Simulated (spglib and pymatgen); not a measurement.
An unreduced description of a crystal follows.

```yaml
crystal:
  lattice:
    - [7.04888, -13.90933, 0.00000]
    - [7.04888, 13.90933, -7.36287]
    - [7.04888, 0.00000, 0.00000]
  atoms:
    - { symbol: Er, position: [0.27748, 0.29636, 0.66893] }
    - { symbol: Er, position: [0.11816, 0.94284, 0.15843] }
    - { symbol: Er, position: [0.97168, 0.29636, 0.97473] }
    - { symbol: Er, position: [0.97168, 0.79636, 0.95139] }
    - { symbol: Er, position: [0.42396, 0.44284, 0.87597] }
    - { symbol: Er, position: [0.11816, 0.44284, 0.18177] }
    - { symbol: Er, position: [0.27748, 0.79636, 0.64559] }
    - { symbol: Er, position: [0.42396, 0.94284, 0.85263] }
    - { symbol: Sc, position: [0.74919, 0.79652, 0.85546] }
    - { symbol: Sc, position: [0.44418, 0.11596, 0.33357] }
    - { symbol: Sc, position: [0.89535, 0.44268, 0.72300] }
    - { symbol: Sc, position: [0.89535, 0.94268, 0.06314] }
    - { symbol: Sc, position: [0.74919, 0.29652, 0.51532] }
    - { symbol: Sc, position: [0.44418, 0.61596, 0.00835] }
    - { symbol: Sc, position: [0.95146, 0.12324, 0.49379] }
    - { symbol: Sc, position: [0.64645, 0.44268, 0.97190] }
    - { symbol: Sc, position: [0.64645, 0.94268, 0.31204] }
    - { symbol: Sc, position: [0.50029, 0.79652, 0.10436] }
    - { symbol: Sc, position: [0.50029, 0.29652, 0.76422] }
    - { symbol: Sc, position: [0.95146, 0.62324, 0.81901] }
    - { symbol: Si, position: [0.27079, 0.65395, 0.14733] }
    - { symbol: Si, position: [0.12485, 0.58525, 0.68003] }
    - { symbol: Si, position: [0.56099, 0.23277, 0.47061] }
    - { symbol: Si, position: [0.70209, 0.08525, 0.78473] }
    - { symbol: Si, position: [0.69355, 0.65395, 0.72457] }
    - { symbol: Si, position: [0.27079, 0.15395, 0.46539] }
    - { symbol: Si, position: [0.07725, 0.74903, 0.19024] }
    - { symbol: Si, position: [0.69355, 0.15395, 0.04263] }
    - { symbol: Si, position: [0.12485, 0.08525, 0.36197] }
    - { symbol: Si, position: [0.31839, 0.99017, 0.20796] }
    - { symbol: Si, position: [0.83465, 0.50643, 0.42329] }
    - { symbol: Si, position: [0.07725, 0.24903, 0.61940] }
    - { symbol: Si, position: [0.70209, 0.58525, 0.10279] }
    - { symbol: Si, position: [0.31839, 0.49017, 0.63712] }
    - { symbol: Si, position: [0.83465, 0.00643, 0.35675] }
    - { symbol: Si, position: [0.56099, 0.73277, 0.40407] }
```

Q: Find the space group, the conventional cell and the occupied Wyckoff positions.

A: Orthorhombic, point group mmm, Pearson symbol oP36; the primitive cell holds 36 atoms. Sites, in one of the equivalent choices of origin:

Space group Pnma (No. 62); a = 7.0489 Å, b = 13.9093 Å, c = 7.3629 Å, α = β = γ = 90.00°

```
atom  site  symmetry       x       y       z
----  ----  --------  ------  ------  ------
Er      8d         1  0.0117  0.5971  0.1768
Sc      4c       .m.  0.1626  0.2500  0.5036
Sc      8d         1  0.3299  0.1256  0.1769
Si      4c       .m.  0.0333  0.2500  0.1132
Si      4c       .m.  0.2146  0.7500  0.3706
Si      8d         1  0.1590  0.0386  0.4657
```

Structure: Materials Project mp-1212960, relaxed with DFT. By spglib and pymatgen, symprec 0.01 Å.
